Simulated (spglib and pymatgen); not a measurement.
## Ho(GePd)₂: one structure

Space group I4/mmm (No. 139); a = b = 4.2389 Å, c = 10.0542 Å, α = β = γ = 90.00°

```json
[
 {"atom": "Ho", "site": "2a", "symmetry": "4/mmm", "x": "0.0000", "y": "0.0000", "z": "0.0000"},
 {"atom": "Ge", "site": "4e", "symmetry": "4mm", "x": "0.0000", "y": "0.0000", "z": "0.3805"},
 {"atom": "Pd", "site": "4d", "symmetry": "-4m2", "x": "0.0000", "y": "0.5000", "z": "0.2500"}
]
```

**Question.** List the strongest reflections for Co Kα radiation (λ = 1.79026 Å).

**Answer.** Simulated powder pattern, Co Kα, λ = 1.79026 Å (kinematic, ideal powder, no thermal factors, no anomalous dispersion; the 30 strongest lines at most, above 1 %, up to 2θ = 90°):

| 2θ (°) | d (Å) | I/Imax (%) | hkl |
|---|---|---|---|
| 20.51 | 5.027 | 2.3 | (002) |
| 26.50 | 3.906 | 5.1 | (101) |
| 34.75 | 2.997 | 4.2 | (110) |
| 39.81 | 2.629 | 46 | (103) |
| 40.69 | 2.574 | 100 | (112) |
| 41.72 | 2.514 | 8.3 | (004) |
| 49.96 | 2.119 | 51 | (200) |
| 55.39 | 1.926 | 11 | (114) |
| 57.44 | 1.863 | 1.5 | (211) |
| 59.04 | 1.817 | 18 | (105) |
| 65.71 | 1.650 | 22 | (213) |
| 67.07 | 1.620 | 8.1 | (204) |
| 73.35 | 1.499 | 17 | (220) |
| 75.47 | 1.463 | 13 | (116) |
| 80.92 | 1.379 | 15 | (215) |
| 86.87 | 1.302 | 5.4 | (303) |
| 87.44 | 1.295 | 24 | (312) |
| 88.12 | 1.287 | 4.1 | (224) |

Structure: Materials Project mp-4742, relaxed with DFT. Worked out with spglib and pymatgen to 0.01 Å.
